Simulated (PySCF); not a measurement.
Gas-phase reaction: 2 CH₃SiH₂ + 4 SiH₄ → 3 Si₂H₆ + 2 CH₄

Method: PySCF energies plus ideal-gas RRHO corrections (1 bar). † marks an energy on the PBE0/def2-TZVP geometry and frequencies; other levels use their own. CCSD(T) freezes the core. 6-31G* has spherical d functions here. Open shells (unrestricted): CH₃SiH₂ (multiplicity 2); the rest are closed-shell singlets. B3LYP is the form with VWN-RPA correlation. CH₃SiH₂: computed as isolated molecules; such fragments, hydroxides, amides, oligomers or adducts are transient or little studied in the gas. CCSD(T) isn't extrapolated to the basis-set limit; its ΔH°(298 K) is -307.2 kJ in def2-SVP and -323.2 kJ in def2-TZVPP. The harmonic model lacks anharmonicity and excited electronic states, which grow with temperature; levels with a mode under 35 cm⁻¹ are left out. Internal rotation in CH₃SiH₂, Si₂H₆ is treated as a harmonic vibration of one conformer, which makes the entropy rough.

ΔH° and ΔS° at 298 K: B3LYP/6-31G* -325 kJ, -162 J/K; CCSD(T)/def2-SVP† -307 kJ, -160 J/K; HF/6-31G* -242 kJ, -165 J/K; M06-2X/def2-TZVP† -308 kJ, -160 J/K.

### Question
With the heat capacities included, give log10 K (1 bar) at 800, 1200, 1400, 1600, 2500 K from B3LYP/6-31G*, CCSD(T)/def2-SVP†, HF/6-31G*, M06-2X/def2-TZVP†.

### Answer
| T (K) | B3LYP/6-31G* | CCSD(T)/def2-SVP† | HF/6-31G* | M06-2X/def2-TZVP† |
|---|---|---|---|---|
| 800 | 13.0 | 11.9 | 7.4 | 12.0 |
| 1200 | 6.1 | 5.4 | 2.3 | 5.4 |
| 1400 | 4.1 | 3.6 | 0.9 | 3.6 |
| 1600 | 2.6 | 2.2 | -0.2 | 2.2 |
| 2500 | -1.0 | -1.2 | -2.8 | -1.2 |
